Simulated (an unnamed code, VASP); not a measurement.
# Pt2SeS3 (1T-PtS2 under 1T-PtSSe, AA') in two plane-wave programs, part 2 of 2

One calculation is typed for both programs; each brings its own data sets. How far apart do they land? The structure shown is the start of the unnamed-code relaxation below; VASP solves that cell, so the two are compared at the walk's first step.

VASP 6.6.1 and the unnamed code.

So far: Starting point; the unnamed code: relaxation, PBE with D3(BJ); VASP: single point, PBE with D3(BJ), start cell.

## 3. VASP: single point, PBE with D3(BJ), start cell (continued)

Level of this step: PBE with D3(BJ); plane waves and PAW (S, Pt, Se) (VASP).

Numbers of over 12 decimals in the logs are rounded to 6 here.

OUTCAR, selected parts (step 3):

```text
ion  position               nearest neighbor table
   1  0.667  0.333  0.421-   4 2.32   4 2.32   4 2.32
   2  0.333  0.667  0.465-   4 2.32   4 2.32   4 2.32
   3  0.000  0.000  0.579-   5 2.27   5 2.27   5 2.27
   4  0.000  0.000  0.443-   2 2.32   1 2.32   2 2.32   2 2.32   1 2.32   1 2.32
   5  0.333  0.667  0.559-   3 2.27   3 2.27   3 2.27   6 2.42   6 2.42   6 2.42
   6  0.667  0.333  0.532-   5 2.42   5 2.42   5 2.42

  LATTYP: Found a hexagonal cell.
 ALAT       =     3.6150000000
 C/A-ratio  =    12.5550467497

 Subroutine GETGRP returns: Found  6 space group operations
 (whereof  6 operations were pure point group operations)

The static configuration has the point symmetry C_3v.

 Found     19 irreducible k-points:

   k-points           NKPTS =     19   k-points in BZ     NKDIM =     19   number of bands    NBANDS=     28

   dimension x,y,z NGX =    24 NGY =   24 NGZ =  300
   dimension x,y,z NGXF=    48 NGYF=   48 NGZF=  600

   ENCUT  =  400.0 eV  29.40 Ry    5.42 a.u.   5.90  5.90 74.01*2*pi/ulx,y,z

   NELECT =      44.0000    total number of electrons

 k-points in reciprocal lattice and weights: Automatic mesh
   0.00000000  0.00000000  0.00000000       0.007
   0.08333333  0.00000000  0.00000000       0.042
   0.16666667  0.00000000  0.00000000       0.042
   0.25000000  0.00000000  0.00000000       0.042
   0.33333333  0.00000000  0.00000000       0.042
   0.41666667  0.00000000  0.00000000       0.042
   0.50000000  0.00000000  0.00000000       0.021
   0.08333333  0.08333333  0.00000000       0.042
   0.16666667  0.08333333  0.00000000       0.083
[...]
0.33333333  0.25000000  0.00000000       0.083
   0.33333333  0.33333333  0.00000000       0.014

 dipolmoment           0.000000      0.000000      0.031445 electrons x Angstroem

 average (electrostatic) potential at core
       1 -95.2435       2 -95.2877       3 -94.8786       4 -78.4068       5 -78.0082
       6 -61.6571

 E-fermi :  -2.4509

 k-point     1 :       0.0000    0.0000    0.0000
  band No.  band energies     occupation
    ...
     18      -4.3229      2.00000
     19      -3.8746      2.00000
     20      -3.7474      2.00000
     21      -3.7474      2.00000
     22      -3.6085      2.00000
     23      -0.2303      0.00000
     24      -0.2303      0.00000
     25       0.3096      0.00000
     26       0.3096      0.00000
     27       1.6083      0.00000
    ...

 k-point     2 :       0.0833    0.0000    0.0000
  band No.  band energies     occupation
    ...
     18      -4.5010      2.00000
     19      -4.0520      2.00000
     20      -3.7526      2.00000
     21      -3.4603      2.00000
     22      -3.3065      2.00000
     23      -0.7216      0.00000
     24      -0.3969      0.00000
     25      -0.2447      0.00000
     26       0.1345      0.00000
     27       1.8123      0.00000
    ...

 k-point     3 :       0.1667    0.0000    0.0000
  band No.  band energies     occupation
    ...
     18      -4.5118      2.00000
     19      -3.9333      2.00000
     20      -3.8709      2.00000
     21      -3.3791      2.00000
     22      -3.0301      1.99998
     23      -1.5503      0.00000
     24      -1.1849      0.00000
     25      -0.6738      0.00000
     26      -0.1551      0.00000
     27       2.2130      0.00000
    ...

 Edisp (eV)   -2.09637

  Total      12.01414    12.01414    10.59774    -0.00000     0.00000     0.00000
  in kB      37.47394    37.47394    33.05598    -0.00000     0.00000     0.00000
  external pressure =       36.00 kB  Pullay stress =        0.00 kB

  energy-cutoff  :      400.00
  volume of cell :      513.66
      direct lattice vectors                 reciprocal lattice vectors
     3.615000000  0.000000000  0.000000000     0.276625173  0.159709610  0.000000000
    -1.807500000  3.130682000  0.000000000     0.000000000  0.319419219  0.000000000
     0.000000000  0.000000000 45.386494000     0.000000000  0.000000000  0.022032986

 POSITION                                       TOTAL-FORCE (eV/Angst)
 -----------------------------------------------------------------------------------
      1.80750      1.04356     19.10000        -0.000000      0.000000     -2.524256
      0.00000      2.08712     21.11409        -0.000000     -0.000000      2.535447
      0.00000      0.00000     26.28649         0.000000      0.000000      4.020086
      0.00000      0.00000     20.10704         0.000000      0.000000      0.132381
      0.00000      2.08712     25.39207         0.000000      0.000000     -1.953205
      1.80750      1.04356     24.16409        -0.000000      0.000000     -2.210453
 -----------------------------------------------------------------------------------
    total drift:                                0.000000     -0.000026     -0.000141

  FREE ENERGIE OF THE ION-ELECTRON SYSTEM (eV)
  ---------------------------------------------------
  free  energy   TOTEN  =       -31.0253607239 eV

  energy  without entropy=      -31.0253243230  energy(sigma->0) =      -31.02534252

 vacuum level on the upper side and lower side of the slab         2.936         2.433

 total charge
# of ion       s       p       d       tot
------------------------------------------
    1        1.358   2.327   0.000   3.684
    2        1.359   2.324   0.000   3.683
    3        1.347   2.362   0.000   3.709
    4        0.748   0.918   8.065   9.731
    5        0.762   0.941   8.126   9.828
    6        1.488   2.316   0.081   3.886
--------------------------------------------------
tot          7.061  11.189  16.272  34.521

[... 3 further parts left out ...]
```

## 4. Differences

Known differences besides the potentials themselves: the unnamed code cuts the interaction across the vacuum, VASP repeats the sheet with a dipole correction (LDIPOL); the data sets hold 70 valence electrons in the unnamed code (on its default PAW (the set named soft_2) files) and 44 in VASP; the cutoff is 420 eV in the unnamed code and 400 eV in VASP. Total energies have different zeros and are not compared.

Forces (eV/Å; atoms numbered as in POSCAR):

```
atom       unnamed x, y, z          VASP x, y, z
  S1  0.000, 0.000, -2.563  0.000, 0.000, -2.524
  S2   0.000, 0.000, 2.574   0.000, 0.000, 2.535
  S3   0.000, 0.000, 4.047   0.000, 0.000, 4.020
 Pt4   0.000, 0.000, 0.134   0.000, 0.000, 0.132
 Pt5  0.000, 0.000, -1.983  0.000, 0.000, -1.953
 Se6  0.000, 0.000, -2.209  0.000, 0.000, -2.210
```

The forces differ by 16 meV/Å r.m.s., which is 1.1 % of the r.m.s. force of 1.447 eV/Å (both taken over all components). Where the cell holds vacuum, a pressure given here is an average over it and none of the material.

## 5. Outcome

```yaml
r_m_s_force_difference_single_point_pbe_with_d3_bj_start_cell: 1.1 % of the r.m.s. force
```

What this shows: The r.m.s. force difference is 1.1 % of the r.m.s. force (single point, PBE with D3(BJ), start cell), within the 3 % picked in this series as the mark of a large difference. The data sets hold unlike numbers of valence electrons (70 in the unnamed code and 44 in VASP), so part of the differences may come from the potentials. Such differences can come from data sets, numerical settings and the points named under the comparisons, not from the functional's error against experiment.

[Lines on the potential files, build, host, timing and source positions are cut from VASP's logs without a mark.]

[Logs are printed without paths, hosts, clocks, repeated set-up lines and the standing remarks that a program may print on its own settings, such as how far it seeks lower states.]

[Hosts, paths, dates, database ids (printed as entryN), source tags and the programs' standing remarks are cut or masked in the printed files.]

[VASP runs that did not converge can be left out without a line of their own.]
